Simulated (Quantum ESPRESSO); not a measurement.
# Magnetic state of LiMnTe2 from several starts

Does LiMnTe2 prefer parallel or opposed moments, or none?

Method: PBE; plane waves with GBRV 1.5 PBE potentials, no spin-orbit coupling, in Quantum ESPRESSO 7.5.

## Step 1: Set-up

It takes space group P3m1 (No. 156, trigonal). The conventional cell has a = 4.241 Å, b = 4.241 Å, c = 7.213 Å, α = 90.00°, β = 90.00°, γ = 120.00°. Li has 6 Te at 2.84 to 3.21 Å nearest. Nearest to Mn lie 4 Te at 2.54 to 2.71 Å. Te has 1 Mn at 2.54 Å and 3 Li at 2.84 Å nearest. Nearest to Te lie 3 Mn at 2.71 Å and 3 Li at 3.21 Å. Farther neighbours and most contacts between anions are not listed.

The cell comes from Materials Project 2023-11-01, a database of computed structures, and need not be the stable phase.

## Step 2: Run 1 (ferro +)

The signs are those of the starting moments on the seeded atoms, the atoms that are given a moment.

ASE passes magmoms on as starting_magnetization. pw.x reads values of 1 or more as Bohr magnetons; where all are smaller, it reads them as fractions of the valence charge.

Input file pw.py:

```python
from ase import Atoms
from ase.calculators.espresso import Espresso, EspressoProfile

atoms = Atoms(['Li', 'Mn', 'Te', 'Te'],
    cell=[[4.24067594, 0.0, 0.0],
         [-2.12033797, 3.67253309, 0.0],
         [0.0, 0.0, 7.213493]],
    scaled_positions=[[0.0, 0.0, 0.796971],
         [0.33333333, 0.66666667, 0.34877],
         [0.33333333, 0.66666667, 0.997302],
         [0.66666667, 0.33333333, 0.509657]],
    pbc=True,
    magmoms=[0.0, 4.5, 0.0, 0.0])
input_data = {
    'control': {'calculation': 'scf', 'prefix': 'pwscf', 'outdir': './tmp', 'disk_io': 'nowf', 'tprnfor': True, 'tstress': True},
    'system': {'ecutwfc': 40.0, 'ecutrho': 280.0, 'nbnd': 25, 'occupations': 'smearing', 'smearing': 'fd', 'degauss': 0.00367493, 'nspin': 2},
    'electrons': {'conv_thr': 8e-09, 'electron_maxstep': 150, 'mixing_beta': 0.3},
}
atoms.calc = Espresso(
    profile=EspressoProfile(command='mpirun -n 2 pw.x -nk 2', pseudo_dir='pseudo'),
    pseudopotentials={'Te': 'te_pbe_v1.uspp.F.UPF', 'Li': 'li_pbe_v1.4.uspp.F.UPF', 'Mn': 'mn_pbe_v1.5.uspp.F.UPF'},
    input_data=input_data,
    kpts=(6, 6, 6),
    koffset=(0, 0, 0))
atoms.get_potential_energy()
energy = atoms.calc.results['free_energy']
print(f'free energy: {energy:.6f} eV')
print('site moments (muB):', atoms.get_magnetic_moments().round(3))
```

Input file espresso.pwi:

```
&CONTROL
   calculation      = 'scf'
   tstress          = .true.
   tprnfor          = .true.
   outdir           = './tmp'
   prefix           = 'pwscf'
   disk_io          = 'nowf'
   pseudo_dir       = 'pseudo'
/
&SYSTEM
   nbnd             = 25
   ecutwfc          = 40.0
   ecutrho          = 280.0
   occupations      = 'smearing'
   degauss          = 0.00367493
   smearing         = 'fd'
   nspin            = 2
   starting_magnetization(1) = 0.0
   starting_magnetization(2) = 4.5
   starting_magnetization(3) = 0.0
   ntyp             = 3
   nat              = 4
   ibrav            = 0
/
&ELECTRONS
   electron_maxstep = 150
   conv_thr         = 8e-09
   mixing_beta      = 0.3
/
&IONS
/
&CELL
/
&FCP
/
&RISM
/
ATOMIC_SPECIES
Li  6.94 li_pbe_v1.4.uspp.F.UPF
Mn  54.938044 mn_pbe_v1.5.uspp.F.UPF
Te  127.6 te_pbe_v1.uspp.F.UPF

K_POINTS automatic
6 6 6  0 0 0

CELL_PARAMETERS angstrom
4.24067594000000 0.00000000000000 0.00000000000000
-2.12033797000000 3.67253309000000 0.00000000000000
0.00000000000000 0.00000000000000 7.21349300000000

ATOMIC_POSITIONS angstrom
Li  0.0000000000 0.0000000000 5.7489447297  
Mn  -0.0000000212 2.4483554056 2.5158499536  
Te  -0.0000000212 2.4483554056 7.1940309959  
Te  2.1203379912 1.2241776844 3.6764072019
```

On the command line:

```bash
$ OMP_NUM_THREADS=1 python3 pw.py > pw.log
```

What it wrote:

```text
free energy: -3792.841607 eV
site moments (muB): [ 0.011  3.89  -0.13  -0.032]

--- espresso.pwo ---
Program PWSCF v.7.5 starts

Warning: card &CELL ignored
Warning: card &FCP ignored
Warning: card &RISM ignored

     Message from routine setup:
     using ibrav=0 with symmetry is DISCOURAGED, use correct ibrav instead

     K-points division:     npool     =       2
     Subspace diagonalization in iterative solution of the eigenvalue problem:

     G-vector sticks info
     --------------------
     sticks:   dense  smooth     PW     G-vecs:    dense   smooth      PW
     Sum        1237     703    211                59905    25873    4187

     Using Slab Decomposition

     bravais-lattice index     =            0
     lattice parameter (alat)  =       8.0137  a.u.
     unit-cell volume          =     758.1288 (a.u.)^3
     number of atoms/cell      =            4
     number of atomic types    =            3
     number of electrons       =        30.00
     number of Kohn-Sham states=           25
     kinetic-energy cutoff     =      40.0000  Ry
     charge density cutoff     =     280.0000  Ry
     scf convergence threshold =      8.0E-09
     mixing beta               =       0.3000
     number of iterations used =            8  plain     mixing
     Exchange-correlation= SLA  PW   PBE  PBE
                           (   1   4   3   4   0   0   0)

     celldm(1)=   8.013716  celldm(2)=   0.000000  celldm(3)=   0.000000
     celldm(4)=   0.000000  celldm(5)=   0.000000  celldm(6)=   0.000000

     crystal axes: (cart. coord. in units of alat)
               a(1) = (   1.000000   0.000000   0.000000 )
               a(2) = (  -0.500000   0.866025   0.000000 )
               a(3) = (   0.000000   0.000000   1.701024 )

     reciprocal axes: (cart. coord. in units 2 pi/alat)
               b(1) = (  1.000000  0.577350 -0.000000 )
               b(2) = (  0.000000  1.154701  0.000000 )
               b(3) = (  0.000000 -0.000000  0.587881 )

     PseudoPot. # 1 for Li read from file:
     li_pbe_v1.4.uspp.F.UPF
     Pseudo is Ultrasoft, Zval =  3.0
     Generated by new atomic code, or converted to UPF format
     Using radial grid of  751 points,  5 beta functions with:
                l(1) =   0
                l(2) =   0
                l(3) =   0
                l(4) =   1
                l(5) =   1
     Q(r) pseudized with 10 coefficients,  rinner =    1.150   1.150   1.150

     PseudoPot. # 2 for Mn read from file:
     mn_pbe_v1.5.uspp.F.UPF
     Pseudo is Ultrasoft + core correction, Zval = 15.0
     Generated by new atomic code, or converted to UPF format
     Using radial grid of  859 points,  6 beta functions with:
                l(1) =   0
                l(2) =   0
                l(3) =   1
                l(4) =   1
                l(5) =   2
                l(6) =   2
     Q(r) pseudized with  8 coefficients,  rinner =    0.950   0.950   0.950
                                                       0.950   0.950

     PseudoPot. # 3 for Te read from file:
     te_pbe_v1.uspp.F.UPF
     Pseudo is Ultrasoft + core correction, Zval =  6.0
     Generated by new atomic code, or converted to UPF format
     Using radial grid of  891 points,  5 beta functions with:
                l(1) =   0
                l(2) =   0
                l(3) =   1
                l(4) =   1
                l(5) =   2
     Q(r) pseudized with  6 coefficients,  rinner =    1.800   1.800   1.800
                                                       1.800   1.800

     atomic species   valence    mass     pseudopotential
     Li                3.00     6.94000     Li( 1.00)
     Mn               15.00    54.93804     Mn( 1.00)
     Te                6.00   127.60000     Te( 1.00)

     Starting magnetic structure
     atomic species   magnetization
     Li              0.000
     Mn              0.300
     Te              0.000

      6 Sym. Ops. (no inversion) found

   Cartesian axes

     site n.     atom                  positions (alat units)
         1        Li     tau(   1) = (   0.0000000   0.0000000   1.3556671  )
         2        Mn     tau(   2) = (  -0.0000000   0.5773503   0.5932663  )
         3        Te     tau(   3) = (  -0.0000000   0.5773503   1.6964350  )
         4        Te     tau(   4) = (   0.5000000   0.2886751   0.8669390  )

     number of k points=    34  Fermi-Dirac smearing, width (Ry)=  0.0037
                       cart. coord. in units 2pi/alat
        k(    1) = (   0.0000000   0.0000000   0.0000000), wk =   0.0046296
        k(    2) = (   0.0000000   0.0000000   0.0979802), wk =   0.0092593
        k(    3) = (   0.0000000   0.0000000   0.1959604), wk =   0.0092593
        k(    4) = (   0.0000000   0.0000000  -0.2939405), wk =   0.0046296
        k(    5) = (   0.0000000   0.1924501   0.0000000), wk =   0.0277778
        [... 29 further k-points ...]

     Dense  grid:    59905 G-vectors     FFT dimensions: (  45,  45,  75)

     Smooth grid:    25873 G-vectors     FFT dimensions: (  36,  36,  60)

     Check: negative core charge=   -0.000011
     Generating pointlists ...
     new r_m :   0.2765 (alat units)  2.2162 (a.u.) for type    1
     new r_m :   0.2466 (alat units)  1.9763 (a.u.) for type    2
     new r_m :   0.2466 (alat units)  1.9763 (a.u.) for type    3

     Initial potential from superposition of free atoms

     starting charge      29.0487, renormalised to      30.0000
     Starting wfcs are   26 randomized atomic wfcs

     Self-consistent Calculation

     iteration #  1     ecut=    40.00 Ry     beta= 0.30
     Davidson diagonalization with overlap
     ethr =  1.00E-02,  avg # of iterations =  5.4

     total energy              =    -277.15980580 Ry
     estimated scf accuracy    <       4.70597571 Ry

     total magnetization       =     3.72 Bohr mag/cell
     absolute magnetization    =     3.78 Bohr mag/cell

     iteration #  2     ecut=    40.00 Ry     beta= 0.30
     Davidson diagonalization with overlap
     ethr =  1.00E-02,  avg # of iterations =  3.0

     total energy              =    -277.00395688 Ry
     estimated scf accuracy    <      21.98449314 Ry

     total magnetization       =     0.41 Bohr mag/cell
     absolute magnetization    =     0.46 Bohr mag/cell

     iteration #  3     ecut=    40.00 Ry     beta= 0.30
     Davidson diagonalization with overlap
     ethr =  1.00E-02,  avg # of iterations =  1.8

     total energy              =    -278.75573294 Ry
     estimated scf accuracy    <       0.57168866 Ry

     total magnetization       =     4.00 Bohr mag/cell
     absolute magnetization    =     4.33 Bohr mag/cell

     [... further iterations left out ...]

     iteration # 14     ecut=    40.00 Ry     beta= 0.30
     Davidson diagonalization with overlap
     ethr =  3.22E-09,  avg # of iterations =  2.4

     negative rho (up, down):  0.000E+00 3.051E-04

     total energy              =    -278.76874049 Ry
     estimated scf accuracy    <       0.00000031 Ry

     total magnetization       =     4.07 Bohr mag/cell
     absolute magnetization    =     4.70 Bohr mag/cell

     iteration # 15     ecut=    40.00 Ry     beta= 0.30
     Davidson diagonalization with overlap
     ethr =  1.04E-09,  avg # of iterations =  2.2

     negative rho (up, down):  0.000E+00 3.052E-04

     total energy              =    -278.76874063 Ry
     estimated scf accuracy    <       0.00000002 Ry

     total magnetization       =     4.07 Bohr mag/cell
     absolute magnetization    =     4.70 Bohr mag/cell

     iteration # 16     ecut=    40.00 Ry     beta= 0.30
     Davidson diagonalization with overlap
     ethr =  8.17E-11,  avg # of iterations =  4.2

     negative rho (up, down):  0.000E+00 3.050E-04

     total energy              =    -278.76874070 Ry
     estimated scf accuracy    <       0.00000001 Ry

     total magnetization       =     4.07 Bohr mag/cell
     absolute magnetization    =     4.70 Bohr mag/cell

     iteration # 17     ecut=    40.00 Ry     beta= 0.30
     Davidson diagonalization with overlap
     ethr =  3.36E-11,  avg # of iterations =  2.0

     negative rho (up, down):  0.000E+00 3.052E-04

     Magnetic moment per site  (integrated on atomic sphere of radius R)
     atom   1 (R=0.277)  charge=  2.4002  magn=  0.0106
     atom   2 (R=0.247)  charge= 13.1556  magn=  3.8901
     atom   3 (R=0.247)  charge=  2.7017  magn= -0.1301
     atom   4 (R=0.247)  charge=  2.7222  magn= -0.0318

     End of self-consistent calculation

     [... lines left out ...]
     the Fermi energy is     4.6951 ev

!    total energy              =    -278.76874071 Ry
     estimated scf accuracy    <          1.2E-09 Ry
     smearing contrib. (-TS)   =      -0.00135420 Ry
     internal energy E=F+TS    =    -278.76738651 Ry

     The total energy is F=E-TS. E is the sum of the following terms:
     one-electron contribution =    -210.86311402 Ry
     hartree contribution      =     111.02470278 Ry
     xc contribution           =     -58.92245981 Ry
     ewald contribution        =    -120.00651545 Ry

     total magnetization       =     4.07 Bohr mag/cell
     absolute magnetization    =     4.70 Bohr mag/cell

     convergence has been achieved in  17 iterations

     negative rho (up, down):  0.000E+00 3.052E-04

     Forces acting on atoms (cartesian axes, Ry/au):

     atom    1 type  1   force =     0.00000000   -0.00000000    0.00173551
     atom    2 type  2   force =     0.00000000    0.00000000    0.00365268
     atom    3 type  3   force =     0.00000000    0.00000000   -0.00703076
     atom    4 type  3   force =     0.00000000   -0.00000000    0.00164257

     Total force =     0.008275     Total SCF correction =     0.000047

     Computing stress (Cartesian axis) and pressure

     negative rho (up, down):  0.000E+00 3.052E-04
          total   stress  (Ry/bohr**3)                   (kbar)     P=        1.68
  -0.00000450   0.00000000   0.00000000           -0.66        0.00        0.00
   0.00000000  -0.00000450   0.00000000            0.00       -0.66        0.00
   0.00000000   0.00000000   0.00004334            0.00        0.00        6.38

=------------------------------------------------------------------------------=
   JOB DONE.
=------------------------------------------------------------------------------=
```

The job ended after 75 s (2 MPI ranks of Arm Neoverse V2, shared host; peak memory 0.56 GiB).

Spin moment in the atom's sphere by atom:

```csv
atom,spin moment in the atom's sphere (μB)
Li1,0.01
Mn2,3.89
Te3,-0.13
Te4,-0.03
```

Read from the output:

- smearing term TS: 0.01842 eV
- pressure: 0.1684 GPa
- magnetization: 4.072 μB
- absolute magnetization: 4.705 μB
- final state: ferromagnetic

(Part 1 of 2 ends here.)

[Logs and program files are shortened in this print: banners, set-up blocks, solver, clock and traceback lines can be left out without a mark of their own.]

[Logs are printed without paths, hosts, clocks, repeated set-up lines and the standing remarks that a program may print on its own settings, such as how far it seeks lower states.]

[Hosts, paths, dates, database ids (printed as entryN), source tags and the programs' standing remarks are cut or masked in the printed files.]

[Where a cell is said to come from a database of computed structures, the database is the Materials Project.]
